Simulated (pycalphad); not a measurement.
# Effect of Li content in Al-Li-Cu

Source of the numbers: pycalphad with the COST 507 light-alloy database (1999); pressure 1 atm. The data set is of 1999 and partly superseded. Amounts are mole fractions of atoms. Kinetics are ignored, which matters at the lower temperatures.

```tsv
alloy	liquidus (°C)	first solid	solidus (°C)	phases at 187 °C
Al-0.718Li-2.255Cu (wt.%)	655	fcc	591	fcc 0.93, ALCULI_T2 0.05, ALCULI_T1 0.02
Al-1.466Li-2.303Cu (wt.%)	653	fcc	573	fcc 0.89, ALCULI_T2 0.09, ALLI 0.02
Al-3.063Li-2.404Cu (wt.%)	645	fcc	558	fcc 0.77, ALLI 0.14, ALCULI_T2 0.09
Al-6.719Li-2.638Cu (wt.%)	[?]	fcc	[?]	[?]
```

Question: Fill in the missing entries.

Answer: 
- Al-6.719Li-2.638Cu (wt.%), liquidus (°C): 606
- Al-6.719Li-2.638Cu (wt.%), solidus (°C): 566
- Al-6.719Li-2.638Cu (wt.%), phases at 187 °C: fcc 0.52, ALLI 0.39, ALCULI_T2 0.09

Database names, with the compositions (at.%) that they take in these runs: ALCULI_T1: Al 50 Li 25 Cu 25; ALCULI_T2: Al 57 Li 32 Cu 11; ALLI: Al 53 Li 46.
